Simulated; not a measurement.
# SiPb2 (model cell, started as cuprite): a soft mode frozen in, part 3 of 3

Wanted: the energy along a soft mode of SiPb2 (model cell, started as cuprite) and the structure at the end.

DFT PBE, scalar-relativistic, plane waves, PAW.

So far. Step 5 (Energy along the mode, all amplitudes (two of the runs …): The lowest of the steps tried is the last one, at 0.6 Å, 77.2 meV/atom below the parent; the bottom of the well need not coincide with a step. Step 7 (The new phase in its own primitive cell): The largest force component left is 0.32 meV/Å and the pressure is -0.002 GPa, within the tolerances set. The cell now holds 31.96 Å³/atom. The relaxed cell has a = 6.715, c = 4.253 Å (conventional setting).

The structure was built from a prototype and need not be the compound's stable phase.

## Step 8: Modes of the new phase, k-mesh 6×6×8

A relaxed structure may still be a saddle point, so its zone-centre modes are computed. No field response is asked, since the mesh shows no gap.

input.yaml reads:

```yaml
crystal:
  lattice:
    - [6.7148692173, 0.0, 0.0]
    - [0.0, 6.7148692173, 0.0]
    - [0.0, 0.0, 4.2525875873]
  atoms:
    - { symbol: Si, position: [0.0, 0.0, 0.5] }
    - { symbol: Si, position: [0.5, 0.5, 0.0] }
    - { symbol: Pb, position: [0.2020597661, 0.2020597661, 0.0] }
    - { symbol: Pb, position: [0.7020597661, 0.2979402339, 0.5] }
    - { symbol: Pb, position: [0.2979402339, 0.7020597661, 0.5] }
    - { symbol: Pb, position: [0.7979402339, 0.7979402339, 0.0] }
kpoints:
  mp_grid: { grid: [6, 6, 8] }
hamiltonian:
  xc: pbe
scf:
  occupations: { method: methfessel_paxton, width: 0.2 }
output:
  eigenvalues: true
phonons:
  method: dfpt
```

Command:

```
$ dft run input.yaml --threads 8 --pin off --max-ram 14336MiB --backend cpu --events-out ev --progress --plain --runs-dir out
```

Numbers of over 12 decimals in the logs are rounded to 6 here.

Log:

```text
zone centre: on kpoints.mp_grid the ground state, and the responses unless they are solved on pairs of k-points, stand on 100 of the mesh's 288 k-points, reduced under 2 symmetry operations, with k and −k counted as one. Each operation leaves every solved displacement unchanged or reverses it
[...]
Crystal: 6 atoms, lattice volume = 191.747 Å³
Basis set: ecut = 420 eV, 3719 PW (Γ), exchange–correlation on 96×96×60 points (8 copies of the dense FFT grid, shifted against one another)
Bands: 39, of which v1, the nominal top of the filled ones, is band 32 counted from 1 (31 counted from 0)
Symmetry: 16 space group operations
k-points: 100 of 288 (irreducible under 2 space group operations, time reversal used)
[...]
SCF iter   1: F=—  HF=-48894.615804 eV  |F-HF|=—  |Δ(HF+E_count)|=         —  Δρ=1.57e-3  dr2=1.12e-2  ethr=1.77e-3  ⟨swp⟩=8.1  Hψ=18359  notcnv=0
[...]
SCF iter  11: F=-48894.615592 eV  HF=-48894.615592 eV  |F-HF|=2.91e-11  |Δ(HF+E_count)|=  7.28e-12  S|Δr|=    0.00e0  Δρ=2.31e-8  dr2=1.09e-12  ethr=1.00e-12  ⟨swp⟩=10.9  Hψ=21442  notcnv=0
SCF 1 converged in 11 iterations: F = -48894.615592 eV  dr2 = 1.09e-12
[...]
DFPT response loops at Γ: preconditioner auto → Kerker (q_TF=auto, 2.272 Å⁻¹) (partly filled bands, converged f_vac=0.000); β = 1.00, the filter's whole step (`scf.mixing.beta` (0.50) is not read by the response loops under this deck's `scf.mixing.preconditioner`; to damp them name `kerker` or `kerker_dos`, under which they read `scf.mixing.beta`, and type it under 1.00, their step now; both keys bind the ground state too); Broyden in place of MSR1
SCF converged after 11 iterations
[...]
Free energy (F): -48894.615592 eV
[...]
Internal energy: -48894.621371 eV  (E = F + TS)
E sigma→0 (E₀):  -48894.617037 eV
Entropy (-TS):   0.005779 eV (0.963 meV/atom)
Fermi energy:    7.715180 eV
[...]
--- Band table (eV; the first three rows and the last of 100) ---
  k-point 0: bands = [... 28 lower, 5.1432, 5.6392, 7.4757, 8.4876, 9.1692, 9.3949, 9.3949, 9.7895, ... 3 higher]
  k-point 1: bands = [... 28 lower, 5.2866, 5.3688, 6.6992, 7.8968, 7.8968, 9.6555, 9.9896, 10.2386, ... 3 higher]
  k-point 2: bands = [... 28 lower, 5.1726, 5.7123, 6.3316, 6.5097, 6.5097, 9.4166, 9.4166, 9.6630, ... 3 higher]
  k-point 99: bands = [... 28 lower, 6.4762, 6.4762, 6.5442, 6.5442, 8.4719, 8.4719, 9.1007, 9.1007, ... 3 higher]
--- Phonons (Γ-DFPT): 4 representative perturbations + reference, on 100 of 288 k-points (Σ response iterations 14) ---
  k mesh reduced under 2 symmetry operations, with k and −k counted as one. Each operation leaves every solved displacement unchanged or reverses it
  ASR residual: 3.031e-5 → 0.000e0 eV/Å²; symmetrization residual: 9.820e-6 eV/Å²
  ASR residual per site (eV/Å²): 1.90e-5 1.90e-5 3.03e-5 3.03e-5 3.03e-5 3.03e-5
[...]
non-analytic LO–TO correction: not included (Born effective charges unavailable; polar crystals: no LO–TO splitting at Γ)
```

It took 1.8 min on 8 threads of Arm Neoverse N1, shared host; peak memory 2.8 GiB.

This step gave:

```
sum-rule residual before enforcement                    : 3.03e-5 eV/Å²
point group                                             : 4/mmm
highest optical mode at the zone centre (no LO-TO term) : 215.6 cm⁻¹
lowest optical zone-centre mode                         : -35.59 cm⁻¹
```

Patterns of degenerate modes are one choice out of their space. Modes at Γ, with each element's share of the kinetic energy (negative means imaginary):

```csv
mode,frequency (cm⁻¹),symmetry,Si %,Pb %
1,-35.6,A2g,0,100
2,-30.4,B1g,0,100
3,-28.6,B1u,8,92
4,-25.5,Eu,9,91
5,-25.5,Eu,9,91
6,0.0,acoustic,6,94
7,0.0,acoustic,6,94
8,0.0,acoustic,6,94
9,59.1,Eg,0,100
10,59.1,Eg,0,100
11,83.9,A1g,0,100
12,97.2,B2g,0,100
13,159.6,Eu,99,1
14,159.6,Eu,99,1
15,205.5,Eu,86,14
16,205.5,Eu,86,14
17,212.4,B1u,92,8
18,215.6,A2u,94,6
```

Displacements in mode 1 (-35.6 cm⁻¹), the largest set to 1:
```
Si1  0.00  0.00  0.00
Si2  0.00  0.00  0.00
Pb3  1.00 -1.00  0.00
Pb4 -1.00 -1.00  0.00
Pb5  1.00  1.00  0.00
Pb6 -1.00  1.00  0.00
```

Displacements in mode 13 (159.6 cm⁻¹), the largest set to 1:
```
Si1  1.00  0.80  0.00
Si2 -0.65 -0.24  0.00
Pb3 -0.02 -0.02  0.00
Pb4 -0.01 -0.02  0.00
Pb5 -0.01 -0.02  0.00
Pb6 -0.02 -0.02  0.00
```

Before it was imposed, the acoustic sum rule was missed by 3.0e-5 eV/Å². Small misses are needed for a sound result but don't prove that mesh and cutoff are converged. The lowest optical mode is imaginary, 35.6i cm⁻¹, so the energy falls along it.

## Step 9: Summary of results

```json
{
  "unstable mode of the parent": "q = (0, 0, 0), 58i cm⁻¹",
  "depth at the lowest point sampled": "77.2 meV/atom",
  "largest atomic shift at that point": "0.6 Å",
  "space group reached (within 0.01 Å)": "P4_2/mnm",
  "energy gained over the parent (first relaxation, on the mesh of the frozen mode)": "375 meV/atom",
  "volume per atom, phase reached": "32.0 Å³",
  "lowest optical zone-centre mode, phase reached": "-35.6 cm⁻¹",
  "highest optical mode at the zone centre (no LO-TO term), phase reached": "216 cm⁻¹"
}
```

**Reading.** Along this mode the structure falls into P4_2/mnm, 375 meV/atom below the parent. At the parent's cell the well is 77.16 meV/atom deep on the steps tried, with its lowest point at a shift of 0.6 Å. That is the last step tried, so the steps alone don't bracket the bottom of the well. Relaxing atoms and cell changes the gain by +297.50 meV/atom against the lowest step (energies at zero smearing). Most of the total comes from this relaxation. The new phase still has an imaginary mode at the zone centre of its cell, so it is a saddle point on the way to a lower structure. Of the 6 patterns followed to their end from this parent, this one ends 65.1 meV/atom above the lowest, I4_1/amd. Each path keeps the symmetry of its pattern, so a lower phase may lie along a pattern not tried. With no gap, or one that is small against the smearing, the frequencies hang on the k mesh and the smearing, most of all near Kohn anomalies. The volume moved by more than a tenth on the k mesh of the start, so the energy gain is rough. Spin-orbit coupling is left out, which can matter for the heavy elements here. A phonon run warned that its eigensolver left some bands unconverged in a pass. The starting cell was built on a prototype and not taken from a measurement, so the phase need not exist.

[Logs are printed without paths, hosts, clocks, repeated set-up lines and the standing remarks that a program may print on its own settings, such as how far it seeks lower states.]

[Hosts, paths, dates, database ids (printed as entryN), source tags and the programs' standing remarks are cut or masked in the printed files.]
